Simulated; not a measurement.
Trial structure: [Ga(Me)3(NH3)]+ (intended: bonds 3 C–Ga, 9 C–H, 1 Ga–N, 3 H–N), flat 2D drawing taken as the geometry.

```xyz
17

Ga     0.0041    -0.0039     0.0000
C      1.4881     1.4801     0.0000
H      2.2612     2.2533     0.0000
H      2.3499     0.8069     0.0000
H      0.8149     2.3418     0.0000
C     -1.4799    -1.4879     0.0000
H     -2.2544    -2.2623     0.0000
H     -0.8063    -2.3501     0.0000
H     -2.3425    -0.8140     0.0000
C     -1.4799     1.4801     0.0000
H     -2.2532     2.2534     0.0000
H     -2.3418     0.8067     0.0000
H     -0.8068     2.3417     0.0000
N      1.4881    -1.4879     0.0000
H      2.2070    -2.2068     0.0000
H      0.8621    -2.2892     0.0000
H      2.2894    -0.8619     0.0000
```
Charge +1, spin multiplicity 2.

The numbers are results of B3LYP (VWN5)/def2-TZVP, unrestricted as run, not measurements.

After 100 energy evaluations the energy has fallen by 344.1 kcal/mol and it ends as a complex of C2H9GaN + CH3 (closest contact C2···H17 2.3 Å, total charge +1). Against the intended bonding: No longer counted as bonds: Ga1–C2 (2.10 → 4.58 Å). The end point (C1): very flat minimum (lowest mode 15 cm⁻¹; its symmetry is not resolved).

Final geometry:
```xyz
17

Ga    -1.2652    -0.3584     0.0676
C      3.0030     1.0875    -0.7417
H      2.7745     0.6413    -1.7001
H      3.7671     0.6370    -0.1229
H      2.7147     2.1134    -0.5562
C     -1.2887    -2.0597    -0.8805
H     -1.2705    -2.8845    -0.1646
H     -0.4118    -2.1469    -1.5249
H     -2.1867    -2.1466    -1.4903
C     -2.1855     1.3000     0.5102
H     -2.3867     1.3393     1.5830
H     -3.1312     1.3685    -0.0253
H     -1.5654     2.1590     0.2470
N      0.5986    -0.2780     1.0711
H      0.5619     0.2780     1.9247
H      0.9465    -1.2014     1.3266
H      1.3254     0.1514     0.4761
```

Another start of this set ends 4.82 kcal/mol lower at this level (C2H9GaN + CH3, closest contact Ga···C 2.46 Å; Cs). At the end point <S²> = 0.75. The run left the plane of its flat start without a push: numerical noise or an electronic solution of lower symmetry broke it. Which piece holds the charge and spin is not read from the run. Distances between the pieces and their soft modes are only loosely converged. Bonds are judged by distance (1.2 times the sum of covalent radii, 1.32 for bridging hydrogen, 1.5 where pieces are held stiffly; atoms across a flat four-ring of two O, N, S or halogen bridges, and doubly bridged s-block atoms, are not joined).

The first relaxation and Hessian took around 60 core-minutes (rough).
